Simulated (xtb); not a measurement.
Job for xtb: GFN2-xTB on C2H8BN (SMILES BN(C)C), a point of a torsion scan.

```
$ xtb mol.xyz --gfn 2 --opt vtight --chrg 0 --uhf 0 --input xcontrol
12

B     -0.76838123     1.21135215     0.57821588
N     -0.04095345     0.16960654    -0.18651255
C     -0.78391768    -0.63504233    -1.07662794
C      1.31022283     0.45248438    -0.52747656
H     -1.33016761     2.04705732    -0.06000406
H     -1.01565344     1.19078481     1.74022660
H     -0.57939640    -0.44225216    -2.14489459
H     -1.86861800    -0.43710798    -0.88670602
H     -0.58669514    -1.70613630    -0.83294984
H      1.70874566     1.15582701     0.22831254
H      1.85957179    -0.52085481    -0.48612834
H      1.38134211     0.83704572    -1.55094525
$constrain
  force constant=1.0
  dihedral: 5,1,2,3,300.0
$end
```

Program output:

```
[...]
           -------------------------------------------------
          |                Calculation Setup                |
           -------------------------------------------------



           -------------------------------------------------
          |                 G F N 2 - x T B                 |
           -------------------------------------------------

        Reference                      10.1021/acs.jctc.8b01176
      * Hamiltonian:
        H0-scaling (s, p, d)           1.850000    2.230000    2.230000
        zeta-weighting                 0.500000
      * Dispersion:
        s8                             2.700000
        a1                             0.520000
        a2                             5.000000
        s9                             5.000000
      * Repulsion:
        kExp                           1.500000    1.000000
        rExp                           1.000000
      * Coulomb:
        alpha                          2.000000
        third order                    shell-resolved
        anisotropic                    true
        a3                             3.000000
        a5                             4.000000
        cn-shift                       1.200000
        cn-exp                         4.000000
        max-rad                        5.000000


          ...................................................
          :                      SETUP                      :
          :.................................................:
          :  # basis functions                  24          :
          :  # atomic orbitals                  24          :
          :  # shells                           16          :
          :  # electrons                        24          :
          :  max. iterations                   250          :
          :  Hamiltonian                  GFN2-xTB          :
          :  restarted?                      false          :
          :  GBSA solvation                  false          :
          :  PC potential                    false          :
          :  electronic temp.          300.0000000     K    :
          :  accuracy                    1.0000000          :
          :  -> integral cutoff          0.2500000E+02      :
          :  -> integral neglect         0.1000000E-07      :
          :  -> SCF convergence          0.1000000E-05 Eh   :
          :  -> wf. convergence          0.1000000E-03 e    :
          :  Broyden damping             0.4000000          :
          :  net charge                          0          :
          :  unpaired electrons                  0          :
          ...................................................

 iter      E             dE          RMSdq      gap      omega  full diag
   1    -12.4591322 -0.124591E+02  0.757E+00    3.98       0.0  T
   2    -12.5990709 -0.139939E+00  0.500E+00    0.81       1.0  T
   3    -12.6037094 -0.463850E-02  0.306E+00    3.16       1.0  T
   4    -12.6324127 -0.287032E-01  0.986E-01    1.74       1.0  T
   5    -12.6357369 -0.332423E-02  0.399E-01    2.05       1.0  T
   6    -12.6363111 -0.574197E-03  0.138E-01    1.86       1.0  T
   7    -12.6363356 -0.245205E-04  0.285E-02    1.84       1.0  T
   8    -12.6363351  0.537161E-06  0.141E-02    1.82       2.0  T
   9    -12.6363364 -0.133500E-05  0.256E-03    1.84      11.3  T
  10    -12.6363364 -0.398876E-07  0.135E-03    1.84      21.4  T
  11    -12.6363364 -0.964342E-08  0.171E-04    1.84     168.9  T
  12    -12.6363364 -0.166093E-09  0.439E-05    1.84     657.7  T

   *** convergence criteria satisfied after 12 iterations ***

         #    Occupation            Energy/Eh            Energy/eV
      -------------------------------------------------------------
         1        2.0000           -0.6282288             -17.0950
       ...           ...                  ...                  ...
         6        2.0000           -0.5057412             -13.7619
         7        2.0000           -0.4850151             -13.1979
         8        2.0000           -0.4705129             -12.8033
         9        2.0000           -0.4552642             -12.3884
        10        2.0000           -0.4411831             -12.0052
        11        2.0000           -0.4287344             -11.6665
        12        2.0000           -0.3262473              -8.8776 (HOMO)
        13                         -0.2588043              -7.0424 (LUMO)
        14                          0.0693587               1.8873
        15                          0.1071215               2.9149
        16                          0.1190466               3.2394
        17                          0.1425674               3.8795
       ...                                ...                  ...
        24                          0.3452203               9.3939
      -------------------------------------------------------------
                  HL-Gap            0.0674430 Eh            1.8352 eV
             Fermi-
[...]
:
         :: gradient norm              0.000018199992 Eh/a0 ::
         :: HOMO-LUMO gap              4.618958258200 eV    ::
         ::.................................................::
         :: SCC energy               -12.696948566093 Eh    ::
         :: -> isotropic ES            0.025697717764 Eh    ::
         :: -> anisotropic ES          0.007225420699 Eh    ::
         :: -> anisotropic XC          0.007729915063 Eh    ::
         :: -> dispersion             -0.005508758108 Eh    ::
         :: repulsion energy           0.166000925926 Eh    ::
         :: add. restraining           0.000441417468 Eh    ::
         :: total charge              -0.000000000000 e     ::
         :::::::::::::::::::::::::::::::::::::::::::::::::::::

           -------------------------------------------------
          |                Property Printout                |
           -------------------------------------------------

    * Orbital Energies and Occupations

         #    Occupation            Energy/Eh            Energy/eV
      -------------------------------------------------------------
         1        2.0000           -0.6369794             -17.3331
         2        2.0000           -0.6103666             -16.6089
         3        2.0000           -0.5669433             -15.4273
         4        2.0000           -0.5272771             -14.3479
         5        2.0000           -0.5188912             -14.1197
         6        2.0000           -0.5148649             -14.0102
         7        2.0000           -0.4752489             -12.9322
         8        2.0000           -0.4700338             -12.7903
         9        2.0000           -0.4569654             -12.4347
        10        2.0000           -0.4325956             -11.7715
        11        2.0000           -0.4076622             -11.0931
        12        2.0000           -0.3674678              -9.9993 (HOMO)
        13                         -0.1977242              -5.3804 (LUMO)
        14                          0.0561498               1.5279
        15                          0.1055024               2.8709
        16                          0.1369024               3.7253
        17                          0.1741608               4.7392
        18                          0.1847407               5.0271
        19                          0.2012911               5.4774
        20                          0.2086596               5.6779
        21                          0.2497379               6.7957
        22                          0.3799609              10.3393
        23                          0.4191461              11.4055
        24                          0.4544301              12.3657
      -------------------------------------------------------------
                  HL-Gap            0.1697436 Eh            4.6190 eV
             Fermi-level           -0.2825960 Eh           -7.6898 eV

     #   Z          covCN         q      C6AA      α(0)
     1   5 B        2.730     0.229    17.956     7.098
     2   7 N        2.655    -0.153    24.321     7.324
     3   6 C        3.711    -0.037    21.379     6.607
     4   6 C        3.713    -0.043    21.467     6.620
     5   1 H        0.938    -0.113     6.028     3.839
     6   1 H        0.937    -0.124     6.466     3.976
     7   1 H        0.924     0.038     2.479     2.462
     8   1 H        0.925     0.050     2.317     2.380
     9   1 H        0.924     0.032     2.554     2.499
    10   1 H        0.925     0.050     2.322     2.383
    11   1 H        0.924     0.032     2.559     2.502
    12   1 H        0.924     0.039     2.467     2.456

 Mol. C6AA /au·bohr⁶  :       1072.306113
 Mol. C8AA /au·bohr⁸  :      22312.996939
 Mol. α(0) /au        :         50.147062


Wiberg/Mayer (AO) data.
largest (>0.10) Wiberg bond orders for each atom

 ---------------------------------------------------------------------------
     #   Z sym  total        # sym  WBO       # sym  WBO       # sym  WBO
 ---------------------------------------------------------------------------
     1   5 B    3.400 --     2 N    1.395     5 H    0.970     6 H    0.966
     2   7 N    3.449 --     1 B    1.395     4 C    1.015     3 C    1.013
     3   6 C    3.983 --     2 N    1.013     8 H    0.983     7 H    0.980
                             9 H    0.974
     4   6 C    3.984 --     2 N    1.015    10 H    0.984    12 H    0.978
                            11 H    0.976
     5   1 H    0.987 --     1 B    0.970
     6   1 H    0.985 --     1 B    0.966
     7   1 H    0.999 --     3 C    0.980
     8   1 H    0.997 --     3 C    0.983
     9   1 H    0.999 --     3 C    0.974
    10   1 H    0.998 --     4 C    0.984
    11   1 H    0.999 --     4 C    0.976
    12   1 H    0.999 --     4 C    0.978
 ---------------------------------------------------------------------------

Topologies differ in total number of bonds
Writing topology from bond orders to xtbtopo.mol

molecular dipole:
                 x           y           z       tot (Debye)
 q only:        0.231      -0.420      -0.352
   full:        0.310      -0.653      -0.360       2.052
molecular quadrupole (traceless):
                xx          xy          yy          xz          yz          zz
 q only:        0.788       1.748      -0.998       0.383      -0.521       0.209
  q+dip:        0.815       1.652      -1.764       0.591      -0.763       0.949
   full:        0.673       2.345      -1.157       0.222      -1.091       0.483

           -------------------------------------------------
          |                Geometry Summary                 |
           -------------------------------------------------

      molecular mass/u    :       56.9027291
   center of mass at/Å    :       -0.1215123       0.3487325      -0.4132008
  moments of inertia/u·Å² :        0.5374075E+02   0.5592021E+02   0.1014346E+03
rotational constants/cm⁻¹ :        0.3136844E+00   0.3014587E+00   0.1661922E+00

 * 11 selected distances

     #   Z          #   Z                                           value/Å
     1   5 B        2   7 N                                       1.3959006
     2   7 N        3   6 C                                       1.4471459
Note: The following floating-point exceptions are signalling: IEEE_UNDERFLOW_FLAG IEEE_DENORMAL
normal termination of xtb
     2   7 N        4   6 C                                       1.4520982 (max)
     1   5 B        5   1 H                                       1.1729119
     1   5 B        6   1 H                                       1.1769960
     3   6 C        7   1 H                                       1.0950423
     3   6 C        8   1 H                                       1.0884390
     3   6 C        9   1 H                                       1.0951638
     4   6 C       10   1 H                                       1.0860965 (min)
     4   6 C       11   1 H                                       1.0963987
     4   6 C       12   1 H                                       1.0939515

 * 4 distinct bonds (by element types)

   Z      Z             #   av. dist./Å        max./Å        min./Å
   1 H    5 B           2     1.1749539     1.1769960     1.1729119
   1 H    6 C           6     1.0925153     1.0963987     1.0860965
   5 B    7 N           1     1.3959006     1.3959006     1.3959006
   6 C    7 N           2     1.4496221     1.4520982     1.4471459


optimized geometry written to: xtbopt.xyz


           -------------------------------------------------
          | TOTAL ENERGY              -12.530506222699 Eh   |
          | GRADIENT NORM               0.000018199992 Eh/α |
          | HOMO-LUMO GAP               4.618958258200 eV   |
           -------------------------------------------------

------------------------------------------------------------------------
------------------------------------------------------------------------
 total:
 SCF:
 ANC optimizer:
```

The run finished.

Warnings raised: the energy holds the restraint's term.

Cost: roughly 0.15 core-seconds.
